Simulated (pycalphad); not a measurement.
Computed with pycalphad from the COST 507 light-alloy database (1999), at 1 atm. The data set is of 1999 and partly superseded. Kinetics are ignored, which matters at the lower temperatures.

Molar enthalpy of Mo-17.33Ti (at.%) in equilibrium (SER reference):

```
T (°C)  H (kJ/mol)        phases
------  ----------  ------------
2827        132.33        liquid
2627        123.68        liquid
2527        119.37        liquid
2427         82.50  bcc + liquid
2327         76.48           bcc
2227         71.98           bcc
2027         63.49           bcc
1827         55.60           bcc
1627         48.26           bcc
1427         41.38           bcc
1227         34.90           bcc
1027         28.74           bcc
827          22.82           bcc
627          17.12           bcc
427          11.61           bcc
227           6.31           bcc
```

Cooling from 2527 °C to 2327 °C, across the freezing range, releases 42.9 kJ/mol, or 489 J/g. The slope is 43 J/(mol K) in the liquid and 45 J/(mol K) just below the solidus, where it includes any heat of precipitation. Liquidus 2494 °C, solidus 2423 °C. Changes were sought between steps of 100 K, so a narrower field can be missed.
